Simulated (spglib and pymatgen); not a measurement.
Simulated powder pattern, Cu Kα1, λ = 1.54056 Å (kinematic, ideal powder, no thermal factors, no anomalous dispersion; the 14 strongest lines at most, above 1 %, up to 2θ = 90°):

| 2θ (°) | I/Imax (%) |
|---|---|
| 20.25 | 11 |
| 26.86 | 44 |
| 31.56 | 19 |
| 33.87 | 100 |
| 34.52 | 22 |
| 37.79 | 31 |
| 37.81 | 22 |
| 40.03 | 23 |
| 41.17 | 12 |
| 44.25 | 21 |
| 53.40 | 12 |
| 57.70 | 11 |
| 59.57 | 16 |
| 66.74 | 21 |

Question: To which candidate does the pattern belong?
A) Y2Al3Si2, C2/m (No. 12), a = 10.1568 Å, b = 4.0405 Å, c = 6.6072 Å, α = γ = 90.00°, β = 101.15°
B) YAlGe, Cmcm (No. 63), a = 4.0334 Å, b = 10.4692 Å, c = 5.7534 Å, α = β = γ = 90.00°
C) Y2AlSi2, Immm (No. 71), a = 4.0900 Å, b = 5.6644 Å, c = 8.7638 Å, α = β = γ = 90.00°
D) YAlSi, Cmcm (No. 63), a = 3.9802 Å, b = 10.3386 Å, c = 5.7050 Å, α = β = γ = 90.00°

Answer: C, Y2AlSi2, Immm (No. 71), a = 4.0900 Å, b = 5.6644 Å, c = 8.7638 Å, α = β = γ = 90.00°

Other candidates: YAlSi, DFT-relaxed, Materials Project mp-31080; Y2Al3Si2, DFT-relaxed, Materials Project mp-9177; YAlGe, DFT-relaxed, Materials Project mp-29736.

Coordinates from mp-10527 of the Materials Project (computed, not measured). (spglib and pymatgen; tolerance 0.01 Å.)
